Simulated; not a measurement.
H2I2Si, charge +1, doublet, at the geometry of the source list (a state made from the parent by changing its charge; the spin is typed, not shown lowest) (all electrons, no relativity). Base run: PBE/STO-3G run with an electronic-structure code.

Geometry (Å):
```xyz
5

Si    -0.0039    -0.2658     0.0055
I      2.0155     1.1341     0.0051
I     -1.9811     1.1920    -0.0534
H     -0.0329    -1.0043     1.2514
H      0.0024    -1.0560    -1.2086
```
Charge +1, spin multiplicity 2.
Orbitals are unrestricted.
All else is at the program's defaults.

Each row names what was changed in the base input (with any setting that the change needs).

```
change                                   E (Eh)  <S^2>  core-seconds (rough)
---------------------------------  ------------  -----  --------------------
base                               -13991.39065  0.751                    30
functional = cam_b3lyp             -13993.22749  0.756                    20
functional = blyp                  -13992.51390  0.751                    10
functional = wB97M-V               -13993.05752  0.756                    50
functional = b3lyp5                -13992.33570  0.753                    30
functional = lc_wpbe               -13991.39195  0.763                    10
functional = r2scan                -13993.16880  0.752                    60
functional = hf                    -13987.97823  0.754                    20
functional = hse06                 -13992.18463  0.753                    20
functional = wB97X-V               -13992.15345  0.759                    40
functional = wB97X                 -13993.16348  0.759                    40
functional = pbe; dispersion = d4  -13991.39643  0.751                    30
functional = BHLYP                 -13993.21309  0.757                    10
```

Totals shift with the method and basis; they matter in differences.
